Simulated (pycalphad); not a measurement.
CALPHAD calculation (pycalphad, COST 507 light-alloy database (1999)), 1 atm. These are 1990s assessments: newer ones move some temperatures and phases. Phase fractions are per mole of atoms.

Q: Give the equilibrium state of Al-13.23Zn-2.55Sn (at.%) at 720 K.

A: fcc, fraction 0.910, with 10.4 Zn, 0.04 Sn at.%; liquid, fraction 0.090, with 42.1 Zn, 27.9 Sn at.%.

Q: Give the equilibrium state of Al-13.23Zn-2.55Sn (at.%) at 520 K.

A: fcc, fraction 0.931, with 9.7 Zn, 0.01 Sn at.%; liquid, fraction 0.035, with 23.9 Zn, 73.5 Sn at.%; hcp (Zn), fraction 0.034, with 98.7 Zn, 0.10 Sn at.%.
